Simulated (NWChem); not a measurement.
System meant: C2H3AgOS; SMILES C[S][Ag]<-[C-]#[O+]

Input file for NWChem:

```
start job
memory heap 200 mb stack 900 mb global 1100 mb
geometry units angstroms noautoz
  Ag    -0.531864    -0.552974     0.168236
  S      0.057504     1.639280     0.581824
  C     -1.368725     2.635113     0.023825
  H     -1.565240     2.514786    -1.050938
  H     -1.116237     3.689785     0.207166
  H     -2.284153     2.402232     0.585924
  O     -1.237670    -3.579516    -0.370455
  C     -0.973322    -2.500966    -0.171120
end
basis spherical
  Ag library def2-svp
  S library def2-svp
  C library def2-svp
  H library def2-svp
  O library def2-svp
end
ecp
  Ag library def2-ecp
end
dft
  xc xpbe96 cpbe96
  iterations 4
  mulliken
end
task dft energy
```

End of the output:

```
    Atom       Charge   Shell Charges
 -----------   ------   -------------------------------------------------------
    1 Ag  19    19.52   0.00  0.97  0.99  0.61  0.29  5.64  0.75  0.41  8.46  1.39  0.00
    2 S   16    15.25   2.00  1.95  0.96  0.64  5.79  1.62  2.23  0.07
    3 C    6     6.13   1.96  0.60  0.33  1.82  1.35  0.06
    4 H    1     0.97   0.63  0.27  0.07
    5 H    1     0.98   0.64  0.27  0.07
    6 H    1     0.97   0.63  0.27  0.07
    7 O    8     7.97   1.98  0.93  0.61  2.73  1.67  0.04
    8 C    6     6.23   1.97  0.77  0.46  1.86  0.99  0.17

 center of mass
 --------------
 x =   0.06249975 y =   0.13334156 z =  -0.00026759

 moments of inertia (a.u.)
 ------------------
        1802.669782241558          -0.000000000000          -0.000000000000
          -0.000000000000         128.070317493955          -0.000000000000
          -0.000000000000          -0.000000000000        1919.183213720950

     Multipole analysis of the density
     ---------------------------------

     L   x y z        total         alpha         beta         nuclear
     -   - - -        -----         -----         ----         -------
     0   0 0 0      0.000000    -29.000000    -29.000000     58.000000

     1   1 0 0      0.011581      3.417413      3.417413     -6.823245
     1   0 1 0     -3.869980      6.477015      6.477015    -16.824011
     1   0 0 1      0.002040     -0.053252     -0.053252      0.108544

     2   2 0 0    -36.368065    -53.953994    -53.953994     71.539923
     2   1 1 0      1.619132     -7.812079     -7.812079     17.243291
     2   1 0 1      0.004679     -0.012461     -0.012461      0.029600
     2   0 2 0    -37.120114   -486.268842   -486.268842    935.417569
     2   0 1 1     -0.009787     -0.044547     -0.044547      0.079306
     2   0 0 2    -38.839672    -22.285344    -22.285344      5.731016

 ------------------------------------------------------------------------
 dft energy failed                                                                                  0
 ------------------------------------------------------------------------
 ------------------------------------------------------------------------
  current input line :
    28: task dft energy
 ------------------------------------------------------------------------
 ------------------------------------------------------------------------
 This type of error is most commonly associated with calculations not reaching convergence criteria
 ------------------------------------------------------------------------
 For more information see the NWChem manual at https://nwchemgit.github.io

0:dft energy failed:Received an Error in Communication
```

### Question
What is wrong, and how is it mended?

### Answer
The run did not converge; its last values are not results. Cause: the SCF was allowed too few iterations. This input runs:
```
start job
memory heap 200 mb stack 900 mb global 1100 mb
geometry units angstroms noautoz
  Ag    -0.531864    -0.552974     0.168236
  S      0.057504     1.639280     0.581824
  C     -1.368725     2.635113     0.023825
  H     -1.565240     2.514786    -1.050938
  H     -1.116237     3.689785     0.207166
  H     -2.284153     2.402232     0.585924
  O     -1.237670    -3.579516    -0.370455
  C     -0.973322    -2.500966    -0.171120
end
basis spherical
  * library def2-svp
end
ecp
  Ag library def2-ecp
end
dft
  xc xpbe96 cpbe96
  iterations 150
  mulliken
end
task dft energy
```
It converges to -697.83890 Ha (PBE/def2-SVP with def2 effective core potentials on Ag).
